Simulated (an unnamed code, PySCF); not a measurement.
Gas-phase reaction (SMILES): F[Si](F)(Cl)Cl [dichloro(difluoro)silane] + F (HF) -> F[Si](F)(F)Cl [chloro(trifluoro)silane] + Cl (HCl); hydrogen fluoride cleaves one Si-Cl bond, a model of a ligand-exchange step.

Geometries: B3LYP-D3(BJ)/def2-TZVP minima from the unnamed code. Correlated levels leave the core frozen unless marked. Spin-orbit coupling is left out. No relativistic terms. CBS marks a two-point X^-3 extrapolation of the correlation energy; Hartree-Fock from the larger set (for Q and 5 zeta extrapolated as (X+1)exp(-9√X)). Thermal terms are rigid-rotor harmonic-oscillator values from B3LYP-D3(BJ) frequencies (unnamed code or PySCF) at 298.15 K and 1 atm. 1 Eh = 627.5095 kcal/mol.

| species | E, CCSD(T)/CBS(cc-pV(Q+d)Z,cc-pV(5+d)Z) (unnamed code) (Eh) | E, wB97M-V/def2-TZVPD (unnamed code) (Eh) | H - E (Eh) |
|---|---|---|---|
| F[Si](F)(Cl)Cl | -1408.46213 | -1409.85868 | 0.01647 |
| F (HF) | -100.39528 | -100.46200 | 0.01259 |
| F[Si](F)(F)Cl | -1048.49998 | -1049.54938 | 0.01742 |
| Cl (HCl) | -460.37772 | -460.79070 | 0.01000 |

Q: Work out ΔE and ΔH at 298.15 K at the first level, then ΔH at the second.

A: 
1. ΔE = [(-1048.49998) + (-460.37772)] - [(-1408.46213) + (-100.39528)] = -0.02029 Eh = -12.7 kcal/mol at CCSD(T)/CBS(cc-pV(Q+d)Z,cc-pV(5+d)Z).
2. The terms H - E add up to -0.00164 Eh, so ΔH = (-0.02029 + (-0.00164))×627.5095 = -13.8 kcal/mol.
3. At wB97M-V/def2-TZVPD the same steps give ΔE = -12.2 and ΔH = -13.2 kcal/mol, a shift of +0.6 from the first level.
4. These values are not checked against measurement here, since the tables used lack a sound gas-phase enthalpy of formation for at least one species.
